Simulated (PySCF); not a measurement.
Computed shifts of a molecule C4H6ClF, B3LYP/pcSseg-1 run with PySCF, GIAO, gas phase, atoms alike by connectivity averaged where their shifts nearly agree, in ppm (number of nuclei): ¹³C: 159.3 (1), 119.1 (1), 96.6 (1), 24.9 (1). ¹⁹F: -203.8 (1). ¹H: 6.16 (1), 5.84 (1), 5.04 (1), 1.77 (3). References: ¹³C against TMS (σ = 181.3 ppm); ³⁵Cl against HCl (σ = 933.3 ppm); ¹⁹F against CFCl3 (σ = 161.7 ppm); ¹H against TMS (σ = 31.68 ppm), references at their B3LYP-D3(BJ)/def2-TZVP geometries, non-relativistic (without spin–orbit terms, shifts of atoms bonded to Cl or Br come out too high). The structure is a stationary point at ωB97X-D3(BJ)/def2-SVP. Other conformers were not sampled.

**Question.** Which structure fits?
(A) C=C(Cl)[C@H](C)F
(B) F[C@@H]1CC[C@H]1Cl
(C) F[C@H](Cl)C1CC1
(D) CC/C(Cl)=C\F

**Answer.** A, C=C(Cl)[C@H](C)F
